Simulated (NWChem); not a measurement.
System: C$_{2}$H$_{4}$ClFSi; SMILES F/C(Cl)=C\[SiH3]

Results from NWChem. Pople sets run with spherical d functions. Coordinates come from a B3LYP/6-31G* (spherical d) optimisation. Level: B3LYP/6-31G* with SMD (1 M gas to 1 M solution), gas-phase geometry. Reactions with the solvent are ignored.

For solvent water:

```yaml
solvation free energy (kcal/mol): 2.9
cavity-dispersion-structure term (kcal/mol): 4.2
dipole in solution (D): 1.38
```

Question: How do the values read with solvent toluene instead?

Answer: The solvation free energy (kcal/mol) comes out as -1.4. The cavity-dispersion-structure term (kcal/mol) comes out as -0.7 and the dipole in solution (D) is 1.19.
